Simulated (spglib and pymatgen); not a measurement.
KRb₂MnF₆: one structure

The cell below is in an arbitrary setting: basis, origin, orientation and order of atoms are not standard.

```
KRb2MnF6
1.0
   -5.49504    -6.92610    -3.01434
   -4.14759    -0.89206    -4.86230
    0.56991    -4.98499    -4.05775
F K Mn Rb
6 1 1 2
Direct
  0.12122   0.25290   0.33129
  0.69218   0.68194   0.76033
  0.12122   0.68194   0.90225
  0.13311   0.68194   0.33129
  0.69218   0.11098   0.33129
  0.68029   0.68194   0.33129
  0.40670   0.68194   0.33129
  0.90670   0.68194   0.33129
  0.65670   0.18194   0.83129
  0.15670   0.18194   0.83129
```

### Question
What is the symmetry of this crystal? Give space group, standard cell and sites.

### Answer
Tetragonal, point group 4/mmm, Pearson symbol tI20; the primitive cell holds 10 atoms. Sites, in one of the equivalent choices of origin:

Space group I4/mmm (No. 139); a = b = 6.297 Å, c = 9.341 Å, α = β = γ = 90.00°

```tsv
atom	site	symmetry	x	y	z
K	2b	4/mmm	0.0000	0.0000	0.5000
Rb	4d	-4m2	0.0000	0.5000	0.2500
Mn	2a	4/mmm	0.0000	0.0000	0.0000
F	8h	m.2m	0.2145	0.2145	0.0000
F	4e	4mm	0.0000	0.0000	0.2264
```

The structure is the DFT-relaxed one (GGA, GGA+U or r2SCAN) of Materials Project entry mp-1205717. Worked out with spglib and pymatgen to 0.01 Å.
